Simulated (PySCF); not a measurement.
Constitutional and geometric isomers with formula CH5BSi. Gas-phase values, no solvent. One relaxed conformer stands for each flexible species; it need not be the lowest. Strings in code marks are SMILES.

The LUMO from two functionals at the same geometries (r2SCAN-D4/def2-TZVP), both in PySCF: PBE-D3(BJ)/def2-TZVP and r2SCAN-D4/def2-TZVP. 

| species | r2SCAN-D4/def2-TZVP (eV) |
|---|---|
| `[H]/B=C\[SiH3]` | -1.89 |
| `[H]/B=[SiH]/C` | -3.28 |
| `C(=[SiH2])B` | -2.99 |
| `B([SiH3])=C` | -2.62 |

Problem. What does PBE-D3(BJ)/def2-TZVP give for each?

Solution. 
- `[H]/B=C\[SiH3]`: -2.26
- `[H]/B=[SiH]/C`: -3.60
- `C(=[SiH2])B`: -3.20
- `B([SiH3])=C`: -2.91
Over these rows, drawn at random from the members with no instability flagged (it was tested for open shells, ions and some series alone), PBE minus r2SCAN-D4: mean -0.29 eV, from -0.36 eV to -0.21 eV.
